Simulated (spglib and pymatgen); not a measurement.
**SnH8(NCl3)2 in Fm-3m**

Space group Fm-3m (No. 225); a = b = c = 9.9890 Å, α = β = γ = 90.00°

```tsv
atom	site	symmetry	x	y	z
Sn	4a	m-3m	0.0000	0.0000	0.0000
H	32f	.3m	0.3093	0.3093	0.3093
N	8c	-43m	0.2500	0.2500	0.2500
Cl	24e	4m.m	0.0000	0.0000	0.2449
```

Problem. How many optical modes are there at Γ, of which symmetry, and which show in IR and Raman spectra?

Solution. Point group m-3m, 17 atoms in the primitive cell, 51 modes. Γ = 2A1g + 2Eg + 2T1g + 4T2g + A2u + Eu + 6T1u + 2T2u. Acoustic: T1u. IR active: 5T1u. Raman active: 2A1g + 2Eg + 4T2g. Silent: 2T1g + A2u + Eu + 2T2u. (Labels as in phonopy's character tables, standard setting.)

Problem. Which tensor components does the point group allow?

Solution. 
| Item | Value |
|---|---|
| Point group | m-3m |
| Centre of inversion | yes |
| Chiral (Sohncke) group | no |
| Spontaneous polarisation | forbidden |
| Dielectric tensor | 1 independent; non-zero ε11, ε22, ε33 |
| Piezoelectric tensor | all zero |
| Elastic tensor | 3 independent; non-zero C11, C12, C13, C22, C23, C33, C44, C55, C66 |

(Cartesian frame: a along x, b in the xy plane; Voigt indices.)

The structure is the DFT-relaxed one (GGA, GGA+U or r2SCAN) of Materials Project entry mp-23763. (spglib and pymatgen; tolerance 0.01 Å.)
